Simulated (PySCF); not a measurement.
## Worked example: dipole moment from atomic charges

CH3Cl2NbS, SMILES [S]=[Nb]([Cl])([Cl])[CH3], multiplicity 1. Atoms are numbered in the order given.

```xyz
8

Nb    -0.1002    -0.0220     0.0000
S      0.6958    -2.0064     0.0000
Cl     0.4089     1.0666     1.9578
Cl     0.4089     1.0666    -1.9578
C     -2.2029    -0.3459     0.0000
H     -2.5052    -0.9139    -0.8957
H     -2.6966     0.6429     0.0000
H     -2.5052    -0.9139     0.8957
```
Charge 0, spin multiplicity 1.

Coordinates come from a B3LYP-D3(BJ)/def2-SVP optimisation. The multiplicity is an assumed one; no other spin state was optimised. The structure was generated by enumeration; whether it is a known compound was not checked. The def2 effective core potentials stand for the cores of Nb; spin–orbit coupling is left out.

Charges (e) from PBE/def2-TZVP (PySCF):

```json
[
 {"atom": "Nb1", "Mulliken": "1.075", "ESP fit": "0.470"},
 {"atom": "S2", "Mulliken": "-0.344", "ESP fit": "-0.192"},
 {"atom": "Cl3", "Mulliken": "-0.321", "ESP fit": "-0.119"},
 {"atom": "Cl4", "Mulliken": "-0.321", "ESP fit": "-0.119"},
 {"atom": "C5", "Mulliken": "-0.579", "ESP fit": "-0.576"},
 {"atom": "H6", "Mulliken": "0.167", "ESP fit": "0.177"},
 {"atom": "H7", "Mulliken": "0.155", "ESP fit": "0.182"},
 {"atom": "H8", "Mulliken": "0.167", "ESP fit": "0.177"}
]
```

The dipole moment of the full density is 1.85 D.

Q: What dipole moment does each set of point charges give, and which comes closer to that of the density?

A: 
μ = Σ q r, and 1 e Å = 4.8032 D.
Mulliken: Σ q r = (-0.589, -0.024, 0.000) e Å, |μ| = 2.83 D.
ESP fit: Σ q r = (-0.387, 0.114, 0.000) e Å, |μ| = 1.94 D.
ESP fit comes closer in size. Point charges leave out the atoms' own dipoles (lone pairs, polarised bonds); fits to the potential absorb them, partitions of the density don't.
